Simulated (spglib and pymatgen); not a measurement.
YGaNi structure problem

The cell below is in an arbitrary setting: basis, origin, orientation and order of atoms are not standard.

```
YGaNi
1.0
   -7.39966     2.31795    -2.45539
    1.83039     6.88630     0.98472
    5.09879     6.41191    -1.77311
Ga Ni Y
4 4 4
Cartesian
 -2.07257  10.36555  -1.92824
  1.36574  10.58967  -1.24838
 -5.18440   7.41058  -1.75141
  4.47757  13.54464  -1.42521
 -0.20440  11.34780  -3.23963
 -2.33282   2.72111  -0.92171
  0.61781   5.74802  -1.30196
 -3.15503   8.32090  -2.85938
  4.45743  10.59910  -0.94241
  2.23540   8.03817   0.22117
 -2.51901   5.81619  -1.67477
 -0.01821   8.25272  -2.48657
```

Q: Reduce this cell to its standard setting and name the space group.

A: Orthorhombic, point group mmm, Pearson symbol oP12; the primitive cell holds 12 atoms. Sites, in one of the equivalent choices of origin:

Space group Pnma (No. 62); a = 6.9024 Å, b = 4.3027 Å, c = 7.1931 Å, α = β = γ = 90.00°

| atom | site | symmetry | x | y | z |
|---|---|---|---|---|---|
| Y | 4c | .m. | 0.4831 | 0.2500 | 0.1986 |
| Ga | 4c | .m. | 0.1819 | 0.7500 | 0.0822 |
| Ni | 4c | .m. | 0.2014 | 0.2500 | 0.9103 |

Structure: Materials Project mp-1102603, relaxed with DFT. Worked out with spglib and pymatgen to 0.01 Å.
